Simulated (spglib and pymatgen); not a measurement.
Space group Cmcm (No. 63); a = 4.0883 Å, b = 16.3458 Å, c = 4.0102 Å, α = 90.00°, β = 90.00°, γ = 90.00°

| atom | site | symmetry | x | y | z |
|---|---|---|---|---|---|
| Sm | 4c | m2m | 0.0000 | 0.3936 | 0.2500 |
| Si | 4c | m2m | 0.0000 | 0.0408 | 0.2500 |
| Si | 4c | m2m | 0.0000 | 0.2502 | 0.7500 |
| Ni | 4c | m2m | 0.0000 | 0.1803 | 0.2500 |

Question: List all atoms of the conventional cell.

Answer: 16 atoms, in fractional coordinates:

```json
[
 {"atom": "Sm", "x": "0.0000", "y": "0.3936", "z": "0.2500"},
 {"atom": "Sm", "x": "0.0000", "y": "0.6064", "z": "0.7500"},
 {"atom": "Sm", "x": "0.5000", "y": "0.1064", "z": "0.7500"},
 {"atom": "Sm", "x": "0.5000", "y": "0.8936", "z": "0.2500"},
 {"atom": "Si", "x": "0.0000", "y": "0.0408", "z": "0.2500"},
 {"atom": "Si", "x": "0.0000", "y": "0.9592", "z": "0.7500"},
 {"atom": "Si", "x": "0.5000", "y": "0.4592", "z": "0.7500"},
 {"atom": "Si", "x": "0.5000", "y": "0.5408", "z": "0.2500"},
 {"atom": "Si", "x": "0.0000", "y": "0.2502", "z": "0.7500"},
 {"atom": "Si", "x": "0.0000", "y": "0.7498", "z": "0.2500"},
 {"atom": "Si", "x": "0.5000", "y": "0.2498", "z": "0.2500"},
 {"atom": "Si", "x": "0.5000", "y": "0.7502", "z": "0.7500"},
 {"atom": "Ni", "x": "0.0000", "y": "0.1803", "z": "0.2500"},
 {"atom": "Ni", "x": "0.0000", "y": "0.8197", "z": "0.7500"},
 {"atom": "Ni", "x": "0.5000", "y": "0.3197", "z": "0.7500"},
 {"atom": "Ni", "x": "0.5000", "y": "0.6803", "z": "0.2500"}
]
```

Coordinates from mp-1025420 of the Materials Project (computed, not measured). Worked out with spglib and pymatgen to 0.01 Å.
